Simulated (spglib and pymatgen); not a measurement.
# PrCoO$_{3}$ in Pnma

Space group Pnma (No. 62); a = 5.3490 Å, b = 7.5949 Å, c = 5.4023 Å, α = 90.00°, β = 90.00°, γ = 90.00°

| atom | site | symmetry | x | y | z |
|---|---|---|---|---|---|
| Pr | 4c | .m. | 0.4729 | 0.2500 | 0.4946 |
| Co | 4b | -1 | 0.0000 | 0.0000 | 0.5000 |
| O | 8d | 1 | 0.2236 | 0.0363 | 0.2233 |
| O | 4c | .m. | 0.0076 | 0.2500 | 0.5664 |

**Question.** Do the factor-group analysis of the Γ-point phonons.

**Answer.** Point group mmm, 20 atoms in the primitive cell, 60 modes. Γ = 7Ag + 5B1g + 7B2g + 5B3g + 8Au + 10B1u + 8B2u + 10B3u. Acoustic: B1u + B2u + B3u. IR active: 9B1u + 7B2u + 9B3u. Raman active: 7Ag + 5B1g + 7B2g + 5B3g. Silent: 8Au. (Labels as in phonopy's character tables, standard setting.)

**Question.** Can this crystal be polar, piezoelectric or chiral, and how many independent tensor components has it?

**Answer.** 
```
Quantity                                                                               Result
------------------------  -------------------------------------------------------------------
Point group                                                                               mmm
Centre of inversion                                                                       yes
Chiral (Sohncke) group                                                                     no
Spontaneous polarisation                                                            forbidden
Dielectric tensor                                       3 independent; non-zero ε11, ε22, ε33
Piezoelectric tensor                                                                 all zero
Elastic tensor            9 independent; non-zero C11, C12, C13, C22, C23, C33, C44, C55, C66
```

(Cartesian frame: a along x, b in the xy plane; Voigt indices.)

Coordinates from mp-20090 of the Materials Project (computed, not measured). Analysis: spglib and pymatgen, 0.01 Å.
